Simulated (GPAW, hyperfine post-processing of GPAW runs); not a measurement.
# LiV3O2F6: isotropic lines and sites in a paramagnetic 17O spectrum

Calculated values: DFT, revPBE+U, plane-wave PAW, GPAW setups, collinear spin, scalar-relativistic (GPAW), contact and point-dipole shifts scaled to 298 K with Θ = 0 K (a pure Curie law); spin-only moments, above the ordering temperature.

```xyz
12
Lattice="5.2637 -3.0330 0.0000 5.2637 3.0330 0.0000 -0.0004 0.0000 4.6106" Properties=species:S:1:pos:R:3 pbc="T T T"
V     5.2637   -0.0011    0.0000
V     2.6317    1.5160    4.6095
V     7.8953    1.5160    0.0011
F     6.1503    1.5015    1.0854
F     8.7490   -0.0014    1.0891
F     4.3766    1.5015    3.5252
F     6.1517   -1.5026    1.0893
F     1.7779   -0.0014    3.5215
F     4.3753   -1.5026    3.5213
O     7.0162   -0.0007    3.7318
O     3.5108   -0.0007    0.8788
Li    5.2635   -3.0252    2.3053
```

17O MAS at 7.05 T (40.7 MHz), 20 kHz, 298 K; contact and dipolar shift alone, no orbital or quadrupolar part; lines under 1.5 % of the strongest are left out. NMR lines, with heights relative to the strongest:

| position (ppm) | intensity |
| --- | --- |
| -1746.0 | 4.9 |
| -1254.7 | 13 |
| -763.4 | 100 |
| -272.1 | 21 |

Q: Find the isotropic shifts among the lines and assign them to the O sites.

Sidebands are spaced by 491 ppm (the spinning rate over the resonance of 40.7 MHz). An isotropic line need not be the tallest: it is the area-weighted centre of its own family of sidebands, and the one that stays put when the rate is changed. Isotropic shifts: -763 ppm for atom 10 and the 1 atom equivalent to it (bonded to 3 V at 1.96 Å), reduced anisotropy -746 ppm.

Wall times in the study that this comes from, which may hold more runs than are used here (GPAW, SCF, LiV3O2F6, 12 atoms, k-mesh 4×4×4, cutoff 500 eV), all on 4 MPI ranks of Arm Neoverse V2, shared host:

| level | runs | wall time |
| --- | --- | --- |
| revPBE+U, spin-polarised | 2 | 6.2 to 7.4 min each |
| LDA+U, spin-polarised | 1 | 4.9 min |

[Logs are printed without paths, hosts, clocks, repeated set-up lines and the standing remarks that a program may print on its own settings, such as how far it seeks lower states.]

[Hosts, paths, dates, database ids (printed as entryN), source tags and the programs' standing remarks are cut or masked in the printed files.]
